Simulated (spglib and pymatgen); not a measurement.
Space group P6₃/mmc (No. 194); a = 4.018 Å, b = 4.018 Å, c = 5.890 Å, α = 90.00°, β = 90.00°, γ = 120.00°

```
atom  site  symmetry       x       y       z
----  ----  --------  ------  ------  ------
Cr      2a      -3m.  0.0000  0.0000  0.0000
Sb      2d      -6m2  0.6667  0.3333  0.2500
```

### Question
Expand the sites to the full conventional cell.

### Answer
4 atoms, in fractional coordinates:

```csv
atom,x,y,z
Cr,0.0000,0.0000,0.0000
Cr,0.0000,0.0000,0.5000
Sb,0.3333,0.6667,0.7500
Sb,0.6667,0.3333,0.2500
```

Coordinates from mp-1641 of the Materials Project (computed, not measured). Worked out with spglib and pymatgen to 0.01 Å.
